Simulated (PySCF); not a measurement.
Gas-phase reaction: (CH3)2SiH2 + SiH2 → Si2H6 + C2H4

Method: PySCF energies plus ideal-gas RRHO corrections (1 bar). † marks an energy on the PBE0/def2-TZVP geometry and frequencies; other levels use their own. MP2 and CCSD(T) freeze the core. 6-31G* has spherical d functions here. All species are closed-shell singlets. B3LYP is the form with VWN-RPA correlation. MP2 isn't extrapolated to the basis-set limit; its ΔH°(298 K) is -56.0 kJ in def2-SVP and -51.2 kJ in def2-TZVPP. CCSD(T) isn't extrapolated to the basis-set limit; its ΔH°(298 K) is -58.1 kJ in def2-SVP and -52.4 kJ in def2-TZVPP. The harmonic model lacks anharmonicity and excited electronic states, which grow with temperature; levels with a mode under 35 cm⁻¹ are left out. Internal rotation in (CH3)2SiH2, Si2H6 is treated as a harmonic vibration of one conformer, which makes the entropy rough.

| level | ΔE electronic, kJ | ΔH°(298 K), kJ | ΔS°(298 K), J/K | ΔG°(1200 K), kJ |
|---|---|---|---|---|
| B3LYP/6-31G* | -50 | -56 | -13 | -41 |
| BLYP/def2-TZVP† | -60 | -66 | -12 | -51 |
| CCSD(T)/def2-SVP† | -52 | -58 | -12 | -44 |
| HF/def2-TZVP† | -58 | -64 | -12 | -49 |
| MP2/def2-SVP† | -50 | -56 | -12 | -42 |
| PBE0/def2-SVP† | -52 | -58 | -12 | -44 |
| r2SCAN/def2-TZVP† | -61 | -67 | -12 | -53 |
ΔH° is lowest at r2SCAN/def2-TZVP† and highest at MP2/def2-SVP†. No reference value is set beside these.
